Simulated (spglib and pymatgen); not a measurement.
```yaml
crystal:
  lattice:
    - [2.30182, -5.54671, 0.00000]
    - [2.30182, 5.54671, 0.00000]
    - [0.00000, 0.00000, 3.94655]
  atoms:
    - { symbol: Eu, position: [0.14181, 0.85819, 0.75000] }
    - { symbol: Eu, position: [0.85819, 0.14181, 0.25000] }
    - { symbol: Si, position: [0.43493, 0.56507, 0.75000] }
    - { symbol: Si, position: [0.56507, 0.43493, 0.25000] }
```

### Question
Compute the reciprocal basis b1, b2, b3 (a_i·b_j = 2π δ_ij).

### Answer
rows in 1/Å:
```
 1.3648  -0.5664   0.0000
 1.3648   0.5664   0.0000
 0.0000   0.0000   1.5921
```

Zone volume 2.461 Å⁻³.

### Question
Reduce the Γ-centred 8×8×8 Monkhorst–Pack mesh by symmetry and time reversal: how many points are left?

### Answer
105 of 512.

Structure: Materials Project mp-21279, relaxed with DFT. Analysis: spglib and pymatgen, 0.01 Å.
